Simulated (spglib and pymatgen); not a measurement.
Film: YSi3Ir, I4mm (No. 107), a = b = 4.1758 Å, c = 9.7841 Å, α = β = γ = 90.00°.

Substrate: ZnO, P6₃mc (No. 186), a = b = 3.2373 Å, c = 5.2221 Å, α = β = 90.00°, γ = 120.00°; face (110).

### Question
How well do low-index faces of YSi3Ir match ZnO (110)? Give a small common cell within about 3 % in length and 1 % in angle.

### Answer
This is not unique; one that fits is lattice matching after Zur and McGill, cells up to 250 Å², about 3 % in length and 1 % in angle, strain as put on the film; geometry alone, chemistry at the interface ignored.

| film face | film meshes | substrate meshes | area (Å²) | side 1 (Å) | side 2 (Å) | angle (°) | strain 1 (%) | strain 2 (%) |
|---|---|---|---|---|---|---|---|---|
| (001) | none | – | – | – | – | – | – | – |
| (100) | none | – | – | – | – | – | – | – |
| (110) | none | – | – | – | – | – | – | – |
| (101) | 8 | 6 | 175.7 | 10.44 | 16.82 | 90.0 | -1.8 | +0.7 |

ZnO: Coordinates from mp-2133 of the Materials Project (computed, not measured).

Coordinates from mp-1068587 of the Materials Project (computed, not measured). Worked out with spglib and pymatgen to 0.01 Å.
